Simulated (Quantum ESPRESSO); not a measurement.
# Energy and gap at +3 % biaxial strain: 1T-CaClI, 1 layer

**Set-up.** Quantum ESPRESSO 7.5 driven by ASE, PBE, GBRV ultrasoft, ESM (bc1); atomic heights clamped; cell area 16.202 Å² at zero strain.

| strain (%) | energy (meV a cell) | gap on the mesh (eV) |
| --- | --- | --- |
| −3 | 42.66 | 3.823 |
| −1.5 | 10.27 | 3.918 |
| 0 | 0.00 | 3.998 |
| +1.5 | 9.53 | 4.064 |

To predict: What are energy and gap at +3 %, and how stiff is the sheet?

**Worked estimate.** About zero, E'' = (10.27 + 9.53 − 2 × 0.00)/1.5² = 8.80 meV per %² and E' = (9.53 − 10.27)/3 = −0.25 meV per %. With E = A K ε², where K = (C11 + C22)/2 + C12 (C11 + C12 for a hexagonal sheet), K = 8.80 × 10/(2 × 16.202) × 16.02 = 44 N/m. The parabola gives E(+3 %) = 0.00 + 3 × (−0.25) + 4.5 × 8.80 = 38.9 meV. Continuing the last slope, the gap is 2 × 4.064 − 3.998 = 4.130 eV.

What the calculation gave: E = 36.7 meV and the gap 4.116 eV. The parabola misses by +2.2 meV, too high, since bonds soften under tension. The gap's line misses by +0.014 eV.

Caveats: Clamped heights stiffen sheets with several planes. Semilocal gap, no spin-orbit coupling.

The run (Quantum ESPRESSO, whole script of 5 runs, PBE, CaICl, k-mesh 12×12×1, cutoff 40 Ry) took 3.8 min on 4 MPI ranks of Arm Neoverse V2, shared host.
